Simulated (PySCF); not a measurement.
Gas-phase reaction: AlCl₂NH₂ + 2 Al₂H₆ + Cl₂ = 4 AlH₂Cl + AlH₃.NH₃

Method: PySCF energies plus ideal-gas RRHO corrections (1 bar). † marks an energy on the PBE0/def2-TZVP geometry and frequencies; other levels use their own. MP2 and CCSD(T) freeze the core. 6-31G* has spherical d functions here. All species are closed-shell singlets. B3LYP is the form with VWN-RPA correlation. Adducts (AlH₃.NH₃) have no counterpoise correction, and HF, PBE, BLYP, B3LYP and PBE0 lack dispersion. AlCl₂NH₂, Al₂H₆, AlH₂Cl, AlH₃.NH₃: computed as isolated molecules; such fragments, hydroxides, amides, oligomers or adducts are transient or little studied in the gas. MP2 isn't extrapolated to the basis-set limit. CCSD(T) isn't extrapolated to the basis-set limit.

MP2/def2-SVP† gives ΔH°(298 K) = -304 kJ.

Problem. What do PBE0/def2-QZVP†, CCSD(T)/def2-TZVPP†, B3LYP/6-31G* give?

Solution. PBE0/def2-QZVP†: -226 kJ; CCSD(T)/def2-TZVPP†: -244 kJ; B3LYP/6-31G*: -288 kJ. For scale, ΔH°(298 K) is -304 kJ at this level, -244 kJ at ωB97M-V/def2-TZVP†, and runs from -368 to -172 kJ over the 19 levels computed.
